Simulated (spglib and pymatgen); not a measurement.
Space group C2/m (No. 12); a = 10.4516 Å, b = 4.4571 Å, c = 7.1207 Å, α = 90.00°, β = 131.77°, γ = 90.00°

```
atom  site  symmetry       x       y       z
----  ----  --------  ------  ------  ------
Y       4i         m  0.0371  0.5000  0.2970
Ga      4i         m  0.1580  0.0000  0.1061
Au      4i         m  0.1769  0.0000  0.7163
```

Decompose the zone-centre vibrations into irreducible representations and say which are IR or Raman active.

Point group 2/m, 6 atoms in the primitive cell, 18 modes. Γ = 6Ag + 3Bg + 3Au + 6Bu. Acoustic: Au + 2Bu. IR active: 2Au + 4Bu. Raman active: 6Ag + 3Bg. Silent: none. (Labels as in phonopy's character tables, standard setting.)

Structure: Materials Project mp-1215979, relaxed with DFT. Worked out with spglib and pymatgen to 0.01 Å.
